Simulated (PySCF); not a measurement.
Al(F) cation (AlF), SMILES [F][Al] (connectivity only; charge and spin as stated), charge +1, multiplicity 2. Coordinates come from a B3LYP-D3(BJ)/def2-TZVPD optimisation. The multiplicity is an assumed one; other spin states were not compared.

Method: B3LYP-D3(BJ)/def2-TZVPD run with PySCF.

Harmonic wavenumbers (cm⁻¹): 919. Rotational constants (GHz): 17.52 (linear); symmetry number 1.

**Question.** Work out the zero-point energy and the ideal-gas rigid-rotor harmonic-oscillator thermochemistry at 298.15 K and 1 atm.

**Answer.** ZPE = ½ Σ hcν = ½ × 919 cm⁻¹ = 5.50 kJ/mol. H − E(el) = 14.30 kJ/mol. Entropy in J/(mol K): translation 156.49, rotation 57.13, vibration 0.54, spin 5.76, total 219.92. G − E(el) = -51.27 kJ/mol. Cp = 31.09 J/(mol K).
